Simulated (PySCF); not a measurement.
Gas-phase reaction: 3 TaOF3 + 3 F2O = 3 TaF5 + 2 O3

Computed with PySCF (xtb for GFN2) and rigid-rotor harmonic-oscillator thermochemistry at 1 bar. † marks an energy on the PBE0/def2-TZVP geometry and frequencies; other levels use their own. MP2 and CCSD(T) freeze the core. All species are closed-shell singlets. B3LYP is the form with VWN-RPA correlation. Ta: scalar-relativistic def2 core potential, no spin-orbit coupling. TaOF3: computed as isolated molecules; such fragments, hydroxides, amides, oligomers or adducts are transient or little studied in the gas. MP2 isn't extrapolated to the basis-set limit. CCSD(T) isn't extrapolated to the basis-set limit. Strong static correlation: O3. Warning, large T1 diagnostic: O3, TaOF3 (CCSD(T)/def2-SVP†).

```json
[
 {"level": "B3LYP/def2-TZVP†", "ΔH°(298 K), kJ": "[?]"},
 {"level": "CCSD(T)/def2-SVP†", "ΔH°(298 K), kJ": "-1186"},
 {"level": "GFN2-xTB", "ΔH°(298 K), kJ": "[?]"},
 {"level": "HF/def2-TZVP†", "ΔH°(298 K), kJ": "-1085"},
 {"level": "MP2/def2-TZVPP†", "ΔH°(298 K), kJ": "-1210"},
 {"level": "PBE/def2-SVP", "ΔH°(298 K), kJ": "[?]"},
 {"level": "PBE0/def2-QZVP†", "ΔH°(298 K), kJ": "-1125"},
 {"level": "PBE0/def2-TZVP", "ΔH°(298 K), kJ": "-1105"},
 {"level": "ωB97M-V/def2-TZVP†", "ΔH°(298 K), kJ": "[?]"}
]
```

Q: Fill in the missing entries.

A: 
- B3LYP/def2-TZVP†, ΔH°(298 K), kJ: -1098
- GFN2-xTB, ΔH°(298 K), kJ: -1560
- PBE/def2-SVP, ΔH°(298 K), kJ: -1178
- ωB97M-V/def2-TZVP†, ΔH°(298 K), kJ: -1106
